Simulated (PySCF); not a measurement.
Gas-phase reaction: 4 HBO₂ = 2 B₂O₃ + 2 H₂ + O₂

Method: PySCF energies plus ideal-gas RRHO corrections (1 bar). The comparison is the NASA 1993 polynomial table, which mixes measured and estimated data. † marks an energy on the PBE0/def2-TZVP geometry and frequencies. MP2 freezes the core. Open shells (unrestricted): O₂ (multiplicity 3); the rest are closed-shell singlets. B3LYP is the form with VWN-RPA correlation. For this reaction the table lies outside the span of B3LYP, CCSD(T), M06-2X, MP2, PBE0, r2SCAN, ωB97M-V, ωB97X-V in their largest bases here; which side is off was not settled. MP2 isn't extrapolated to the basis-set limit; its ΔH°(298 K) is 487.0 kJ in def2-SVP and 540.5 kJ in def2-TZVPP. The harmonic model lacks anharmonicity and excited electronic states, which grow with temperature; levels with a mode under 35 cm⁻¹ are left out. Soft modes under 120 cm⁻¹ make the harmonic entropy rough for B₂O₃. The table's entry may be an old estimate for HBO₂, B₂O₃ (not checked at source).

ΔH° and ΔS° at 298 K: table 571 kJ, 75 J/K; B3LYP/def2-TZVP† 478 kJ, 65 J/K; MP2/def2-SVP† 487 kJ, 65 J/K; MP2/def2-TZVPP† 540 kJ, 65 J/K.

**Question.** With the heat capacities included, give log10 K at 500, 1000, 1200, 1400, 1800 K for each.

**Answer.** 
| T (K) | table | B3LYP/def2-TZVP† | MP2/def2-SVP† | MP2/def2-TZVPP† |
|---|---|---|---|---|
| 500 | -55.4 | -46.4 | -47.3 | -52.9 |
| 1000 | -24.7 | -21.0 | -21.4 | -24.2 |
| 1200 | -19.5 | -16.7 | -17.1 | -19.4 |
| 1400 | -15.8 | -13.6 | -13.9 | -15.9 |
| 1800 | -10.8 | -9.5 | -9.8 | -11.3 |
Ten kJ in ΔG° is worth 1.04 decades in K at 500 K and 0.29 at 1800 K. Holding ΔH° and ΔS° at their 298 K values would give -12.6 (table), -10.5 (B3LYP/def2-TZVP†), -10.7 (MP2/def2-SVP†) at 1800 K.
